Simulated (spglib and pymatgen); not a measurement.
Film: Ho2Ga8Co, P4/mmm (No. 123), a = b = 4.1777 Å, c = 10.9986 Å, α = β = γ = 90.00°.

Substrate: Al2O3, R-3c, hexagonal axes (No. 167), a = b = 4.8050 Å, c = 13.1162 Å, α = β = 90.00°, γ = 120.00°; face (110).

**Question.** How well do low-index faces of Ho2Ga8Co match Al2O3 (110)? Give a small common cell within about 3 % in length and 1 % in angle.

**Answer.** Several could match; the one computed here: lattice matching after Zur and McGill, cells up to 250 Å², about 3 % in length and 1 % in angle, strain as put on the film; geometry alone, chemistry at the interface ignored.

```csv
film face,film meshes,substrate meshes,area (Å²),side 1 (Å),side 2 (Å),angle (°),strain 1 (%),strain 2 (%)
(001),13,6,218.3,9.17,23.85,86.1,-1.8,-2.1
(100),none,–,–,–,–,–,–,–
(110),none,–,–,–,–,–,–,–
(101),none,–,–,–,–,–,–,–
```

Al2O3: Coordinates from mp-1143 of the Materials Project (computed, not measured).

The structure is the DFT-relaxed one (GGA, GGA+U or r2SCAN) of Materials Project entry mp-4513. By spglib and pymatgen, symprec 0.01 Å.
